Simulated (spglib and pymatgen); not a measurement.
**Y(BO2)3: a form to analyse**

```cif
data_B12O24Y4
_chemical_formula_sum 'Y4 B12 O24'
_space_group_name_H-M_alt 'C2/c'
_space_group_IT_number 15
_space_group_name_Hall '-C 2yc'
_cell_length_a 9.62688
_cell_length_b 8.04528
_cell_length_c 6.14088
_cell_angle_alpha 90.000
_cell_angle_beta 126.185
_cell_angle_gamma 90.000
loop_
_space_group_symop_operation_xyz
  'x, y, z'
  '-x, -y, -z'
  '-x, y, -z+1/2'
  'x, -y, z+1/2'
  'x+1/2, y+1/2, z'
  '-x+1/2, -y+1/2, -z'
  '-x+1/2, y+1/2, -z+1/2'
  'x+1/2, -y+1/2, z+1/2'
loop_
_atom_site_label
_atom_site_type_symbol
_atom_site_symmetry_multiplicity
_atom_site_Wyckoff_symbol
_atom_site_fract_x
_atom_site_fract_y
_atom_site_fract_z
_atom_site_occupancy
Y1 Y 4 e 0.00000 0.70812 0.25000 1
B1 B 4 e 0.00000 0.27680 0.25000 1
B2 B 8 f 0.22769 0.06310 0.59433 1
O1 O 8 f 0.10056 0.18244 0.49798 1
O2 O 8 f 0.10312 0.38602 0.20231 1
O3 O 8 f 0.20574 0.09406 0.01339 1
```

Q: List the strongest reflections for Co Kα radiation (λ = 1.79026 Å).

A: Simulated powder pattern, Co Kα, λ = 1.79026 Å (kinematic, ideal powder, no thermal factors, no anomalous dispersion; the 30 strongest lines at most, above 1 %, up to 2θ = 90°):

| 2θ (°) | d (Å) | I/Imax (%) | hkl |
|---|---|---|---|
| 18.43 | 5.589 | 26 | (110) |
| 21.16 | 4.876 | 100 | (-1 1 1) |
| 25.71 | 4.023 | 62 | (020) |
| 26.64 | 3.885 | 46 | (200) |
| 33.45 | 3.110 | 40 | (111) |
| 33.96 | 3.065 | 55 | (-2 0 2) |
| 34.12 | 3.051 | 33 | (-2 2 1) |
| 35.06 | 2.972 | 27 | (-3 1 1) |
| 37.36 | 2.795 | 99 | (220) |
| 38.18 | 2.737 | 36 | (-1 1 2) |
| 41.35 | 2.535 | 18 | (130) |
| 42.73 | 2.457 | 12 | (-1 3 1) |
| 43.08 | 2.438 | 26 | (-2 2 2) |
| 44.97 | 2.340 | 17 | (-4 0 2) |
| 50.21 | 2.110 | 19 | (022) |
| 50.49 | 2.099 | 36 | (131) |
| 52.53 | 2.023 | 34 | (-4 2 2) |
| 52.59 | 2.021 | 30 | (-4 2 1) |
| 53.74 | 1.981 | 50 | (-3 1 3) |
| 53.99 | 1.972 | 23 | (-1 3 2) |
| 57.41 | 1.864 | 17 | (041) |
| 57.43 | 1.863 | 12 | (330) |
| 57.95 | 1.848 | 23 | (-2 4 1) |
| 58.42 | 1.834 | 28 | (311) |
| 59.40 | 1.807 | 13 | (-1 1 3) |
| 60.52 | 1.776 | 19 | (-5 1 1) |
| 62.51 | 1.725 | 13 | (-5 1 3) |
| 64.13 | 1.686 | 17 | (202) |
| 66.96 | 1.623 | 17 | (132) |
| 79.86 | 1.395 | 15 | (-3 5 2) |

Structure: Materials Project mp-754903, relaxed with DFT. (spglib and pymatgen; tolerance 0.01 Å.)
